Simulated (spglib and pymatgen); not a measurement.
**LaCd2Pd in Cmcm**

```cif
data_Cd8La4Pd4
_chemical_formula_sum 'La4 Cd8 Pd4'
_space_group_name_H-M_alt 'Cmcm'
_space_group_IT_number 63
_space_group_name_Hall '-C 2c 2'
_cell_length_a 4.34705
_cell_length_b 10.15279
_cell_length_c 8.43719
_cell_angle_alpha 90.000
_cell_angle_beta 90.000
_cell_angle_gamma 90.000
loop_
_atom_site_label
_atom_site_type_symbol
_atom_site_symmetry_multiplicity
_atom_site_Wyckoff_symbol
_atom_site_fract_x
_atom_site_fract_y
_atom_site_fract_z
_atom_site_occupancy
La1 La 4 c 0.00000 0.06393 0.75000 1
Cd1 Cd 8 f 0.00000 0.64549 0.04937 1
Pd1 Pd 4 c 0.00000 0.21986 0.25000 1
```

### Question
What layers does a cut along (110) meet, and what is the surface unit cell?

### Answer
Surface mesh 5.522 Å × 8.437 Å, angle 90.0°, area 46.59 Å². The stacking repeats (up to a lateral shift) every 3.996 Å. Layers (atoms within 0.1 Å grouped), per mesh:

```csv
layer,height (Å),atoms,gap to next (Å)
1,0.00,Cd2,0.54
2,0.54,Pd,0.62
3,1.16,La,0.51
4,1.67,La,0.62
5,2.30,Pd,0.54
6,2.83,Cd2,1.16
```

The structure is the DFT-relaxed one (GGA, GGA+U or r2SCAN) of Materials Project entry mp-12469. Analysis: spglib and pymatgen, 0.01 Å.
